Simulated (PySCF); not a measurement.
Gas-phase reaction: 6 SiHCl2 ⇌ Si2H6 + 4 SiCl3

Method: PySCF energies plus ideal-gas RRHO corrections (1 bar). † marks an energy on the PBE0/def2-TZVP geometry and frequencies; other levels use their own. MP2 freezes the core. 6-31G* has spherical d functions here. Open shells (unrestricted): SiHCl2 (multiplicity 2), SiCl3 (multiplicity 2); the rest are closed-shell singlets. B3LYP is the form with VWN-RPA correlation. SiHCl2: computed as isolated molecules; such fragments, hydroxides, amides, oligomers or adducts are transient or little studied in the gas. MP2 isn't extrapolated to the basis-set limit.

B3LYP/6-31G* gives ΔH°(298 K) = -293 kJ.

Q: What do B3LYP/def2-TZVP†, PBE/def2-SVP, MP2/def2-SVP† give?

A: B3LYP/def2-TZVP†: -290 kJ; PBE/def2-SVP: -320 kJ; MP2/def2-SVP†: -322 kJ. For scale, ΔH°(298 K) is -293 kJ at this level, -331 kJ at ωB97M-V/def2-TZVP†, and runs from -356 to -212 kJ over the 19 levels computed († marks an energy on the PBE0/def2-TZVP geometry).
